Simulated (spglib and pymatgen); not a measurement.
La₃AlCdS₇: a form to analyse

La3AlCdS7: hexagonal, a = 10.3644 Å, b = 10.3644 Å, c = 6.0826 Å, α = 90.00°, β = 90.00°, γ = 120.00°.

### Question
Compute d for (311) and (1 1 -2) and their interplanar angle.

### Answer
d(311) = 2.304 Å, d(1 1 -2) = 2.623 Å, angle between normals 82.9°; both lie in the zone [-3 7 2].

### Question
Give the spacings of the planes (2 -2 1) and (2 -1 0) and the angle between them.

### Answer
d(2 -2 1) = 3.611 Å, d(2 -1 0) = 5.182 Å, angle between normals 45.8°; both lie in the zone [122].

### Question
Give the spacings of the planes (3 0 -2) and (0 3 -1) and the angle between them.

### Answer
d(3 0 -2) = 2.133 Å, d(0 3 -1) = 2.685 Å, angle between normals 51.0°; both lie in the zone [213].

Structure: Materials Project mp-1191443, relaxed with DFT. Analysis: spglib and pymatgen, 0.01 Å.
